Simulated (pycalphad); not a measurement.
All values are pycalphad results on the COST 507 light-alloy database (1999) (1 atm), not direct measurements. The data set is of 1999 and partly superseded. Phase fractions are per mole of atoms.

Task: Give the equilibrium state of Al-10.35Cu (at.%) at 427 °C.

Result: 
```
T = 700.00 K, P = 101325 Pa, N = 1 mol of atoms
G = -29676 J/mol, H = 6137 J/mol, S = 51.16 J/(mol K)  (SER reference)
chemical potentials (J/mol): Al -24916, Cu -70904
phase             fraction      x(Al)      x(Cu)
FCC_A1              0.7005     0.9917     0.0083
ALCU_THETA          0.2995     0.6738     0.3262
```

Task: Give the equilibrium state of Al-10.35Cu (at.%) at 577 °C.

Result: 
```
T = 850.00 K, P = 101325 Pa, N = 1 mol of atoms
G = -38119 J/mol, H = 19978 J/mol, S = 68.35 J/(mol K)  (SER reference)
chemical potentials (J/mol): Al -33068, Cu -81863
phase             fraction      x(Al)      x(Cu)
LIQUID              0.7347     0.8649     0.1351
FCC_A1              0.2653     0.9840     0.0160
```

Database names, with the compositions (at.%) that they take in these runs: ALCU_THETA: Al 67 Cu 32. FCC_A1 is fcc.
